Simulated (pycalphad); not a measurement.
Source of the numbers: pycalphad with the COST 507 light-alloy database (1999); pressure 1 atm. These are 1990s assessments: newer ones move some temperatures and phases. Diffusion is slow at the low end, where real alloys seldom reach equilibrium.

Molar enthalpy of Al-19.91W (wt.%) in equilibrium (SER reference):

```
T (K)  H (kJ/mol)          phases
-----  ----------  --------------
1850        57.31          liquid
1775        54.93          liquid
1700        52.55          liquid
1625        50.17          liquid
1550        47.80          liquid
1475        45.13   liquid + AL4W
1400        41.25   liquid + AL4W
1325        38.15   liquid + AL4W
1250        35.38   liquid + AL4W
1175        32.78   liquid + AL4W
1100        29.88   liquid + AL5W
1025        27.43   liquid + AL5W
950         22.24  liquid + AL12W
875         13.95     fcc + AL12W
800         11.59     fcc + AL12W
725          9.33     fcc + AL12W
650          7.16     fcc + AL12W
575          5.04     fcc + AL12W
500          2.99     fcc + AL12W
```

Cooling from 1550 K to 875 K, across the freezing range, releases 33.8 kJ/mol, or 1040 J/g. The slope is 32 J/(mol K) in the liquid and 31 J/(mol K) just below the solidus, where it includes any heat of precipitation. Liquidus 1484 K, solidus 934 K. Changes were sought between steps of 75 K, so a narrower field can be missed.

Database names, with the compositions (at.%) that they take in these runs: AL4W: Al 80 W 20; AL5W: Al 83 W 17; AL12W: Al 92 W 8.
